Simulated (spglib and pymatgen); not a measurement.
A powder of Ge5Ir4 is tetragonal.

Simulated powder pattern, Ag Kα, λ = 0.560885 Å (kinematic, ideal powder, no thermal factors, no anomalous dispersion; the 18 strongest lines at most, above 1 %, up to 2θ = 30°):

```json
[
 {"2θ (°)": "9.03", "I/Imax (%)": "71"},
 {"2θ (°)": "11.40", "I/Imax (%)": "35"},
 {"2θ (°)": "11.91", "I/Imax (%)": "19"},
 {"2θ (°)": "12.87", "I/Imax (%)": "12"},
 {"2θ (°)": "14.56", "I/Imax (%)": "100"},
 {"2θ (°)": "16.14", "I/Imax (%)": "39"},
 {"2θ (°)": "16.20", "I/Imax (%)": "55"},
 {"2θ (°)": "16.55", "I/Imax (%)": "8.7"},
 {"2θ (°)": "17.56", "I/Imax (%)": "8.3"},
 {"2θ (°)": "18.53", "I/Imax (%)": "39"},
 {"2θ (°)": "21.80", "I/Imax (%)": "12"},
 {"2θ (°)": "22.91", "I/Imax (%)": "9.7"},
 {"2θ (°)": "22.95", "I/Imax (%)": "27"},
 {"2θ (°)": "24.67", "I/Imax (%)": "16"},
 {"2θ (°)": "24.74", "I/Imax (%)": "12"},
 {"2θ (°)": "25.66", "I/Imax (%)": "20"},
 {"2θ (°)": "28.18", "I/Imax (%)": "17"},
 {"2θ (°)": "29.62", "I/Imax (%)": "14"}
]
```

Q: What lattice and cell parameters give these lines?

A: Centring P, a = b = 5.649 Å, c = 18.371 Å, α = β = γ = 90.00°. Lines: 9.03° (104), 11.40° (200), 11.91° (115), 12.87° (211), 14.56° (214), 16.14° (220), 16.20° (118), 16.55° (216), 17.56° (0 0 10), 18.53° (304), 21.80° (324), 22.91° (400), 22.95° (318), 24.67° (414), 24.74° (2 1 12), 25.66° (420), 28.18° (338), 29.62° (434)+(504). The structure behind the pattern has space group P-4c2 (No. 116); the lines alone need not fix it.

The structure is the DFT-relaxed one (GGA, GGA+U or r2SCAN) of Materials Project entry mp-541844. (spglib and pymatgen; tolerance 0.01 Å.)
